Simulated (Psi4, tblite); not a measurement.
Two rigid molecules brought together: C4H4S ··· COS (SMILES c1ccsc1 and O=C=S). Monomers: optimised at B3LYP-D3(BJ) (def2-TZVP), held rigid. Orientation: lowest of the rigid-body minima from ten starts at GFN2-xTB. Only R, the distance of the centres of mass, is varied, so the lowest point isn't the relaxed dimer.

- GFN2-xTB (tblite)
- SAPT0/jun-cc-pVDZ, frozen core (Psi4)

Interaction energies in kJ/mol; the last columns give the difference from SAPT0:

```csv
R / Å,GFN2-xTB,SAPT0/jun-cc-pVDZ,GFN2-xTB − SAPT0/jun-cc-pVDZ
2.86,3.37,28.94,-25.57
3.05,-7.35,6.76,-14.10
3.19,-10.74,-1.92,-8.82
3.43,-12.28,-8.30,-3.98
3.65,-11.56,-9.36,-2.20
3.83,-10.43,-8.81,-1.62
4.11,-8.44,-7.16,-1.28
4.40,-6.50,-5.44,-1.06
4.91,-3.86,-3.22,-0.64
5.63,-1.73,-1.56,-0.17
6.61,-0.53,-0.65,0.12
7.95,-0.04,-0.23,0.20
```

GFN2-xTB is furthest from SAPT0/jun-cc-pVDZ at 2.86 (-25.57 kJ/mol, below); its mean absolute difference over the points is 4.98 kJ/mol.
